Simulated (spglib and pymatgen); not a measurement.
Space group Pnnm (No. 58); a = 10.233 Å, b = 15.634 Å, c = 4.025 Å, α = β = γ = 90.00°

```json
[
 {"atom": "Hf", "site": "4g", "symmetry": "..m", "x": "0.6611", "y": "0.0052", "z": "0.0000"},
 {"atom": "Hf", "site": "4g", "symmetry": "..m", "x": "0.4777", "y": "0.2539", "z": "0.0000"},
 {"atom": "Bi", "site": "4g", "symmetry": "..m", "x": "0.3750", "y": "0.4435", "z": "0.0000"},
 {"atom": "Bi", "site": "4g", "symmetry": "..m", "x": "0.1540", "y": "0.1503", "z": "0.0000"},
 {"atom": "Bi", "site": "4g", "symmetry": "..m", "x": "0.7648", "y": "0.1997", "z": "0.0000"},
 {"atom": "Bi", "site": "4g", "symmetry": "..m", "x": "0.0141", "y": "0.6072", "z": "0.0000"}
]
```

Problem. Which reflections appear in the electron diffraction pattern down [210]?

Solution. one of each Friedel pair, out to 0.69 1/Å (kinematic intensities, thin crystal, no double diffraction; above 0.5 % of the strongest):

| hkl | g (1/Å) | d (Å) | I (%) |
|---|---|---|---|
| 1 -2 0 | 0.161 | 6.212 | 0.6 |
| 2 -4 0 | 0.322 | 3.106 | 1.1 |
| 2 -4 1 | 0.407 | 2.459 | 2.4 |
| 2 -4 -1 | 0.407 | 2.459 | 2.4 |
| 002 | 0.497 | 2.013 | 100 |
| 4 -8 0 | 0.644 | 1.553 | 1.1 |
| 4 -8 1 | 0.690 | 1.449 | 3.2 |
| 4 -8 -1 | 0.690 | 1.449 | 3.2 |

Structure: Materials Project mp-1192314, relaxed with DFT. Analysis: spglib and pymatgen, 0.01 Å.
